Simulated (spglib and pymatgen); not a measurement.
Hf2Cr4Si5: one structure

An unreduced description of a crystal follows.

```
CELL_PARAMETERS angstrom
     -6.94040    -1.24211     2.59857
     12.19550    -1.44874    21.01532
      5.55648     0.22658    14.94884
ATOMIC_POSITIONS crystal
  Cr 0.49787 0.85253 0.73666
  Cr 0.99459 0.85253 0.86160
  Cr 0.49623 0.35253 0.74101
  Cr 0.49459 0.85253 0.23666
  Cr 0.49623 0.35253 0.35725
  Cr 0.99787 0.85253 0.36160
  Cr 0.99623 0.35253 0.24101
  Cr 0.99623 0.35253 0.85725
  Hf 0.36690 0.85253 0.94053
  Hf 0.86690 0.85253 0.15773
  Hf 0.12556 0.85253 0.65773
  Hf 0.62556 0.85253 0.44053
  Si 0.49623 0.35253 0.04913
  Si 0.45562 0.85253 0.58794
  Si 0.03684 0.85253 0.01032
  Si 0.53684 0.85253 0.08794
  Si 0.95562 0.85253 0.51032
  Si 0.81992 0.85253 0.73511
  Si 0.67254 0.85253 0.86315
  Si 0.31992 0.85253 0.36315
  Si 0.99623 0.35253 0.54913
  Si 0.17254 0.85253 0.23511
```

Reduce this cell to its standard setting and name the space group.

Orthorhombic, point group mmm, Pearson symbol oI44; the primitive cell holds 22 atoms. Sites, in one of the equivalent choices of origin:

Space group Ibam (No. 72); a = 7.514 Å, b = 15.950 Å, c = 4.887 Å, α = 90.00°, β = 90.00°, γ = 90.00°

| atom | site | symmetry | x | y | z |
|---|---|---|---|---|---|
| Hf | 8j | ..m | 0.3793 | 0.1414 | 0.0000 |
| Cr | 8g | .2. | 0.0000 | 0.1919 | 0.2500 |
| Cr | 8j | ..m | 0.2516 | 0.4375 | 0.0000 |
| Si | 8j | ..m | 0.2094 | 0.2888 | 0.0000 |
| Si | 4b | 222 | 0.0000 | 0.5000 | 0.2500 |
| Si | 8j | ..m | 0.0737 | 0.0640 | 0.0000 |

Structure: Materials Project mp-1212482, relaxed with DFT. By spglib and pymatgen, symprec 0.01 Å.
